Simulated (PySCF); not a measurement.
Gas-phase reaction: 3 BF2OH = B + 3 F + B2O3 + 3 HF

Method: PySCF energies plus ideal-gas RRHO corrections (1 bar). † marks an energy on the PBE0/def2-TZVP geometry and frequencies; other levels use their own. MP2 freezes the core. 6-31G* has spherical d functions here. Open shells (unrestricted): B (multiplicity 2, electronic degeneracy 6), F (multiplicity 2, electronic degeneracy 6); the rest are closed-shell singlets. Spin-orbit splitting is ignored; it lowers the true energy and changes the entropy of B, F. B3LYP is the form with VWN-RPA correlation. BF2OH: computed as isolated molecules; such fragments, hydroxides, amides, oligomers or adducts are transient or little studied in the gas. MP2 isn't extrapolated to the basis-set limit; its ΔH°(298 K) is 2494.3 kJ in def2-SVP and 2499.0 kJ in def2-TZVPP. The harmonic model lacks anharmonicity and excited electronic states, which grow with temperature; levels with a mode under 35 cm⁻¹ are left out. Internal rotation in BF2OH is treated as a harmonic vibration of one conformer, which makes the entropy rough. Soft modes under 120 cm⁻¹ make the harmonic entropy rough for B2O3.

ΔH° and ΔS° at 298 K: B3LYP/6-31G* 2548 kJ, 626 J/K; BLYP/def2-TZVP† 2400 kJ, 624 J/K; MP2/def2-SVP† 2494 kJ, 624 J/K.

**Question.** With the heat capacities included, give log10 K (1 bar) at 500, 1200, 1600, 2000, 2500 K from B3LYP/6-31G*, BLYP/def2-TZVP†, MP2/def2-SVP†.

**Answer.** 
```
T (K)  B3LYP/6-31G*  BLYP/def2-TZVP†  MP2/def2-SVP†
-----  ------------  ---------------  -------------
500          -233.2           -217.9         -227.7
1200          -77.2            -70.9          -75.0
1600          -49.3            -44.7          -47.8
2000          -32.7            -29.0          -31.5
2500          -19.4            -16.5          -18.5
```
